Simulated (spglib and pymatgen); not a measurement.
Ca2AsI in R-3m

```cif
data_As3Ca6I3
_chemical_formula_sum 'Ca6 As3 I3'
_space_group_name_H-M_alt 'R-3m :H'
_space_group_IT_number 166
_space_group_name_Hall '-R 3 2"'
_cell_length_a 4.39650
_cell_length_b 4.39650
_cell_length_c 22.35254
_cell_angle_alpha 90.000
_cell_angle_beta 90.000
_cell_angle_gamma 120.000
loop_
_atom_site_label
_atom_site_type_symbol
_atom_site_symmetry_multiplicity
_atom_site_Wyckoff_symbol
_atom_site_fract_x
_atom_site_fract_y
_atom_site_fract_z
_atom_site_occupancy
Ca1 Ca 6 c 0.00000 0.00000 0.23128 1
As1 As 3 b 0.00000 0.00000 0.50000 1
I1 I 3 a 0.00000 0.00000 0.00000 1
```

Q: Describe the stacking of atomic layers parallel to (012) and the surface mesh of an ideal cut.

A: Surface mesh 4.396 Å × 7.871 Å, angle 90.0°, area 34.61 Å². The stacking repeats (up to a lateral shift) every 3.604 Å. Layers (atoms within 0.1 Å grouped), per mesh:

| layer | height (Å) | atoms | formal charge | gap to next (Å) |
|---|---|---|---|---|
| 1 | 0.00 | Ca | +2 | 0.27 |
| 2 | 0.27 | Ca | +2 | 1.67 |
| 3 | 1.94 | As I | -4 | 1.67 |

With formal charges Ca +2, As -3, I -1: the layers are charged, but a repeat unit that starts at layer 2 has no dipole, Tasker type II (non-polar for that cut).

The structure is the DFT-relaxed one (GGA, GGA+U or r2SCAN) of Materials Project entry mp-28554. Worked out with spglib and pymatgen to 0.01 Å.
